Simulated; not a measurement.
Consider the energy of the reaction as written. Reaction: 9 cell B + 1/2 H2 (gas) → cell A. Negative: the products are lower in energy.

Cell A: a slab of TiN (rock salt, Fm-3m) cut along (100), 91 atoms, square cell of 9.01 Å (81.2 Å²), symmetry P4mm within 0.02 Å, 10.0 Å thick under 16 Å of vacuum, in-plane vectors held at the crystal's; planes from bottom to top: Ti9N9 × 5 | H, its two faces unlike (dipole correction applied); added, foreign or displaced atoms, above the top plane: H bound to 1 N at 1.03 Å; partly filled levels (a metallic host or states in the gap) with PBE; spin state with PBE: run without spin, k-point mesh 3×3×1.
```yaml
crystal:
  lattice:
    - [9.00931, 0.00000, 0.00000]
    - [0.00000, 9.00931, 0.00000]
    - [0.00000, 0.00000, 25.51575]
  atoms:
    - { symbol: Ti, position: [0.99991, 0.99991, 0.31811] }
    - { symbol: Ti, position: [0.99991, 0.33342, 0.31811] }
    - { symbol: N, position: [0.16667, 0.16667, 0.31175] }
    - { symbol: Ti, position: [0.99986, 0.66667, 0.31806] }
    - { symbol: N, position: [0.16667, 0.50024, 0.31118] }
    - { symbol: N, position: [0.16667, 0.83310, 0.31118] }
    - { symbol: Ti, position: [0.33342, 0.99991, 0.31811] }
    - { symbol: Ti, position: [0.33342, 0.33342, 0.31811] }
    - { symbol: N, position: [0.50024, 0.16667, 0.31118] }
    - { symbol: Ti, position: [0.33347, 0.66667, 0.31806] }
    - { symbol: N, position: [0.49999, 0.49999, 0.31116] }
    - { symbol: N, position: [0.49999, 0.83334, 0.31116] }
    - { symbol: Ti, position: [0.66667, 0.99986, 0.31806] }
    - { symbol: Ti, position: [0.66667, 0.33347, 0.31806] }
    - { symbol: N, position: [0.83310, 0.16667, 0.31118] }
    - { symbol: Ti, position: [0.66667, 0.66667, 0.31824] }
    - { symbol: N, position: [0.83334, 0.49999, 0.31116] }
    - { symbol: N, position: [0.83334, 0.83334, 0.31116] }
    - { symbol: N, position: [0.00002, 0.00002, 0.39660] }
    - { symbol: Ti, position: [0.16667, 0.16667, 0.39694] }
    - { symbol: N, position: [0.00002, 0.33331, 0.39660] }
    - { symbol: Ti, position: [0.16667, 0.49882, 0.39638] }
    - { symbol: N, position: [0.00036, 0.66667, 0.39644] }
    - { symbol: Ti, position: [0.16667, 0.83452, 0.39638] }
    - { symbol: N, position: [0.33331, 0.00002, 0.39660] }
    - { symbol: Ti, position: [0.49882, 0.16667, 0.39638] }
    - { symbol: N, position: [0.33331, 0.33331, 0.39660] }
    - { symbol: Ti, position: [0.49994, 0.49994, 0.39669] }
    - { symbol: N, position: [0.33298, 0.66667, 0.39644] }
    - { symbol: Ti, position: [0.49994, 0.83339, 0.39669] }
    - { symbol: N, position: [0.66667, 0.00036, 0.39644] }
    - { symbol: Ti, position: [0.83452, 0.16667, 0.39638] }
    - { symbol: N, position: [0.66667, 0.33298, 0.39644] }
    - { symbol: Ti, position: [0.83339, 0.49994, 0.39669] }
    - { symbol: N, position: [0.66667, 0.66667, 0.39667] }
    - { symbol: Ti, position: [0.83339, 0.83339, 0.39669] }
    - { symbol: Ti, position: [0.99909, 0.99909, 0.48016] }
    - { symbol: Ti, position: [0.99909, 0.33425, 0.48016] }
    - { symbol: N, position: [0.16667, 0.16667, 0.48036] }
    - { symbol: Ti, position: [0.00000, 0.66667, 0.47958] }
    - { symbol: N, position: [0.16667, 0.50050, 0.47962] }
    - { symbol: N, position: [0.16667, 0.83283, 0.47962] }
    - { symbol: Ti, position: [0.33425, 0.99909, 0.48016] }
    - { symbol: Ti, position: [0.33425, 0.33425, 0.48016] }
    - { symbol: N, position: [0.50050, 0.16667, 0.47962] }
    - { symbol: Ti, position: [0.33334, 0.66667, 0.47958] }
    - { symbol: N, position: [0.50069, 0.50069, 0.47956] }
    - { symbol: N, position: [0.50069, 0.83264, 0.47956] }
    - { symbol: Ti, position: [0.66667, 0.00000, 0.47958] }
    - { symbol: Ti, position: [0.66667, 0.33334, 0.47958] }
    - { symbol: N, position: [0.83283, 0.16667, 0.47962] }
    - { symbol: Ti, position: [0.66667, 0.66667, 0.47926] }
    - { symbol: N, position: [0.83264, 0.50069, 0.47956] }
    - { symbol: N, position: [0.83264, 0.83264, 0.47956] }
    - { symbol: N, position: [0.00024, 0.00024, 0.56272] }
    - { symbol: Ti, position: [0.16667, 0.16667, 0.56018] }
    - { symbol: N, position: [0.00024, 0.33309, 0.56272] }
    - { symbol: Ti, position: [0.16667, 0.49790, 0.56294] }
    - { symbol: N, position: [0.00057, 0.66667, 0.56253] }
    - { symbol: Ti, position: [0.16667, 0.83543, 0.56294] }
    - { symbol: N, position: [0.33309, 0.00024, 0.56272] }
    - { symbol: Ti, position: [0.49790, 0.16667, 0.56294] }
    - { symbol: N, position: [0.33309, 0.33309, 0.56272] }
    - { symbol: Ti, position: [0.49875, 0.49875, 0.56247] }
    - { symbol: N, position: [0.33277, 0.66667, 0.56253] }
    - { symbol: Ti, position: [0.49875, 0.83458, 0.56247] }
    - { symbol: N, position: [0.66667, 0.00057, 0.56253] }
    - { symbol: Ti, position: [0.83543, 0.16667, 0.56294] }
    - { symbol: N, position: [0.66667, 0.33277, 0.56253] }
    - { symbol: Ti, position: [0.83458, 0.49875, 0.56247] }
    - { symbol: N, position: [0.66667, 0.66667, 0.56311] }
    - { symbol: Ti, position: [0.83458, 0.83458, 0.56247] }
    - { symbol: Ti, position: [0.99433, 0.99433, 0.64125] }
    - { symbol: Ti, position: [0.99433, 0.33900, 0.64125] }
    - { symbol: N, position: [0.16667, 0.16667, 0.66169] }
    - { symbol: Ti, position: [0.00148, 0.66667, 0.64093] }
    - { symbol: N, position: [0.16667, 0.50012, 0.64865] }
    - { symbol: N, position: [0.16667, 0.83321, 0.64865] }
    - { symbol: Ti, position: [0.33900, 0.99433, 0.64125] }
    - { symbol: Ti, position: [0.33900, 0.33900, 0.64125] }
    - { symbol: N, position: [0.50012, 0.16667, 0.64865] }
    - { symbol: Ti, position: [0.33185, 0.66667, 0.64093] }
    - { symbol: N, position: [0.50038, 0.50038, 0.64818] }
    - { symbol: N, position: [0.50038, 0.83295, 0.64818] }
    - { symbol: Ti, position: [0.66667, 0.00148, 0.64093] }
    - { symbol: Ti, position: [0.66667, 0.33185, 0.64093] }
    - { symbol: N, position: [0.83321, 0.16667, 0.64865] }
    - { symbol: Ti, position: [0.66667, 0.66667, 0.64134] }
    - { symbol: N, position: [0.83295, 0.50038, 0.64818] }
    - { symbol: N, position: [0.83295, 0.83295, 0.64818] }
    - { symbol: H, position: [0.16667, 0.16667, 0.70224] }
```

Cell B: a slab of TiN (rock salt, Fm-3m) cut along (100), 10 atoms, square cell of 3.00 Å (9.0 Å²), symmetry P4/mmm within 0.02 Å, 8.6 Å thick under 16 Å of vacuum, in-plane vectors held at the crystal's; planes from bottom to top: TiN × 5; all atoms within 0.5 Å of the crystal's sites, in a cell too small to show a reconstruction; partly filled levels (a metallic host or states in the gap) with PBE; spin state with PBE: no moments, k-point mesh 10×10×1.
```yaml
crystal:
  lattice:
    - [3.00310, 0.00000, 0.00000]
    - [0.00000, 3.00310, 0.00000]
    - [0.00000, 0.00000, 24.49406]
  atoms:
    - { symbol: Ti, position: [0.00000, 0.00000, 0.33130] }
    - { symbol: N, position: [0.50000, 0.50000, 0.32399] }
    - { symbol: N, position: [0.00000, 0.00000, 0.41328] }
    - { symbol: Ti, position: [0.50000, 0.50000, 0.41310] }
    - { symbol: Ti, position: [0.00000, 0.00000, 0.50000] }
    - { symbol: N, position: [0.50000, 0.50000, 0.50000] }
    - { symbol: N, position: [0.00000, 0.00000, 0.58672] }
    - { symbol: Ti, position: [0.50000, 0.50000, 0.58690] }
    - { symbol: Ti, position: [0.00000, 0.00000, 0.66870] }
    - { symbol: N, position: [0.50000, 0.50000, 0.67601] }
```

Reference: an isolated H2 molecule (singlet) in a box of 11 × 11 × 13 Å.

All numbers come from an electronic-structure code, plane waves with PAW, the program's default PAW set, cutoff 420 eV, 500 eV for r2SCAN. The structures are at rest with PBE, within the held lattices; other levels are single points on them. Neutral cells; Fermi-Dirac smearing of at most 0.05 eV in the solids, energies taken to zero width. The lattices are those relaxed with PBE, so at other levels the solids can be strained, which adds to the spread. Larger cells are relaxed from a start prepared with the learned potential CHGNet, on a coarser mesh till forces fall under 0.03 eV/Å, which some starts already meet. A dispersion term (D3(BJ), or D4 for r2SCAN) was computed beside these levels and is taken off wherever the name lacks it. Static lattices, no vibrational contributions. Cells are local rest points, mostly with their start's symmetry. No correction for cell size. The cells' k-point meshes differ in density, so the last digit is unsettled. Cell A has symmetry P4mm within 0.02 Å and got no random move, so less symmetric positions, which may lie lower, weren't tried.

**Question.** Estimate the value that r2SCAN returns for this input.

**Answer.** 0.76 eV, for 9 cell B + 1/2 H2 (gas) → cell A.

**Question.** How does the value move with the functional?

**Answer.** 
```csv
Method,value (eV),less r2SCAN
PBE,0.68,-0.08
```

The levels shown span only 0.08 eV, too little to tell them apart.
